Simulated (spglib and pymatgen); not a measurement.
# CsMgPH₁₂O₁₀: a form to analyse

Space group F-43m (No. 216); a = b = c = 10.1355 Å, α = β = γ = 90.00°

```json
[
 {"atom": "Cs", "site": "4c", "symmetry": "-43m", "x": "0.2500", "y": "0.2500", "z": "0.2500"},
 {"atom": "Mg", "site": "4a", "symmetry": "-43m", "x": "0.0000", "y": "0.0000", "z": "0.0000"},
 {"atom": "H", "site": "48h", "symmetry": "..m", "x": "0.0582", "y": "0.0582", "z": "0.7391"},
 {"atom": "P", "site": "4d", "symmetry": "-43m", "x": "0.7500", "y": "0.7500", "z": "0.7500"},
 {"atom": "O", "site": "24f", "symmetry": "2.mm", "x": "0.0000", "y": "0.0000", "z": "0.2055"},
 {"atom": "O", "site": "16e", "symmetry": ".3m", "x": "0.6609", "y": "0.6609", "z": "0.6609"}
]
```

Primitive lattice vectors (Å):
```
0.0000  5.0677  5.0677
5.0677  0.0000  5.0677
5.0677  5.0677  0.0000
```

**Question.** Compute the reciprocal basis b1, b2, b3 (a_i·b_j = 2π δ_ij).

**Answer.** rows in 1/Å:
```
-0.6199   0.6199   0.6199
 0.6199  -0.6199   0.6199
 0.6199   0.6199  -0.6199
```

Zone volume 0.9529 Å⁻³.

**Question.** How many irreducible k-points remain of a Γ-centred 4×4×4 mesh, with time reversal?

**Answer.** 8 of 64.

The structure is the DFT-relaxed one (GGA, GGA+U or r2SCAN) of Materials Project entry mp-761178. Worked out with spglib and pymatgen to 0.01 Å.
